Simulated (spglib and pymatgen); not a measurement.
Space group C2/m (No. 12); a = 8.051 Å, b = 8.482 Å, c = 3.703 Å, α = 90.00°, β = 105.05°, γ = 90.00°

```tsv
atom	site	symmetry	x	y	z
Mg	2a	2/m	0.0000	0.0000	0.0000
H	8j	1	0.0905	0.3105	0.1489
Cl	4i	m	0.2268	0.0000	0.6175
O	4g	2	0.0000	0.2411	0.0000
```

Problem. Expand the sites to the full conventional cell.

Solution. 18 atoms, in fractional coordinates:

```json
[
 {"atom": "Mg", "x": "0.0000", "y": "0.0000", "z": "0.0000"},
 {"atom": "Mg", "x": "0.5000", "y": "0.5000", "z": "0.0000"},
 {"atom": "H", "x": "0.0905", "y": "0.3105", "z": "0.1489"},
 {"atom": "H", "x": "0.0905", "y": "0.6895", "z": "0.1489"},
 {"atom": "H", "x": "0.4095", "y": "0.1895", "z": "0.8511"},
 {"atom": "H", "x": "0.4095", "y": "0.8105", "z": "0.8511"},
 {"atom": "H", "x": "0.5905", "y": "0.1895", "z": "0.1489"},
 {"atom": "H", "x": "0.5905", "y": "0.8105", "z": "0.1489"},
 {"atom": "H", "x": "0.9095", "y": "0.3105", "z": "0.8511"},
 {"atom": "H", "x": "0.9095", "y": "0.6895", "z": "0.8511"},
 {"atom": "Cl", "x": "0.2268", "y": "0.0000", "z": "0.6175"},
 {"atom": "Cl", "x": "0.2732", "y": "0.5000", "z": "0.3825"},
 {"atom": "Cl", "x": "0.7268", "y": "0.5000", "z": "0.6175"},
 {"atom": "Cl", "x": "0.7732", "y": "0.0000", "z": "0.3825"},
 {"atom": "O", "x": "0.0000", "y": "0.2411", "z": "0.0000"},
 {"atom": "O", "x": "0.0000", "y": "0.7589", "z": "0.0000"},
 {"atom": "O", "x": "0.5000", "y": "0.2589", "z": "0.0000"},
 {"atom": "O", "x": "0.5000", "y": "0.7411", "z": "0.0000"}
]
```

The structure is the DFT-relaxed one (GGA, GGA+U or r2SCAN) of Materials Project entry mp-24336. (spglib and pymatgen; tolerance 0.01 Å.)
